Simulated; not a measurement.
We look at the energy of the reaction as written. Reaction: 4 P (black phosphorus) + 2 Ge (diamond) + Ta (bcc) → cell A. A negative value means that the right-hand side lies lower.

Cell A: a slab of composition TaGe2P4, 7 atoms, hexagonal cell of 3.57 Å (11.0 Å²), symmetry P-6m2 within 0.02 Å, 9.6 Å thick under 16 Å of vacuum, in-plane vectors held at the given values, so it may be strained; planes from bottom to top: P | Ge | P | Ta | P | Ge | P; a model cell; spin state with PBE: no moments, k-point mesh 10×10×1.
```
CELL_PARAMETERS angstrom
      3.56600     0.00000     0.00000
     -1.78300     3.08825     0.00000
      0.00000     0.00000    25.77570
ATOMIC_POSITIONS crystal
  Ta 0.33333 0.66667 0.50000
  P  0.66667 0.33333 0.55578
  Ge 0.66667 0.33333 0.64528
  P  0.00000 0.00000 0.68685
  P  0.66667 0.33333 0.44422
  Ge 0.66667 0.33333 0.35472
  P  0.00000 0.00000 0.31315
```

Reference: P (black phosphorus, Cmce), 4 atoms in the cell, k-point mesh 10×8×10 on the run's own vectors. Conventional cell: a = 3.323 Å, b = 10.194 Å, c = 4.161 Å, α = 90.00°, β = 90.00°, γ = 90.00°.

Reference: Ge (diamond, Fd-3m), 2 atoms in the cell, k-point mesh 10×10×10 on the run's own vectors. Conventional cell: a = b = c = 5.700 Å, α = β = γ = 90.00°.

Reference: Ta (bcc, Im-3m), 1 atom in the cell, k-point mesh 26×26×26 on the run's own vectors. Conventional cell: a = b = c = 3.2869 Å, α = β = γ = 90.00°.

All numbers come from an electronic-structure code, plane waves with PAW, the program's default PAW set, cutoff 420 eV, 500 eV for r2SCAN. The structures are at rest with PBE+D3(BJ), within the held lattices; other levels are single points on them. Neutral cells; Fermi-Dirac smearing of at most 0.10 eV in the solids, energies taken to zero width. The lattices are those relaxed with PBE+D3(BJ) or held as stated, so at other levels the solids can be strained, which adds to the spread. A dispersion term (D3(BJ), or D4 for r2SCAN) was computed beside these levels and is taken off wherever the name lacks it. No zero-point or thermal terms. Cells are local rest points, mostly with their start's symmetry. The runs are scalar-relativistic, without spin-orbit coupling. Values are for these cell sizes. Cell A has symmetry P-6m2 within 0.02 Å and got no random move, so less symmetric positions, which may lie lower, weren't tried.

Question: Give the value at the level PBE.

Answer: -1.50 eV, for 4 P (black phosphorus) + 2 Ge (diamond) + Ta (bcc) → cell A.

Question: How does the value move with the functional?

Answer: 
| Functional | value (eV) | less PBE |
|---|---|---|
| PBE+D3(BJ) | -0.99 | 0.51 |
| r2SCAN | -1.77 | -0.27 |
| r2SCAN+D4 | -1.58 | -0.08 |

The levels shown span 0.78 eV, from r2SCAN (-1.77) to PBE+D3(BJ) (-0.99).
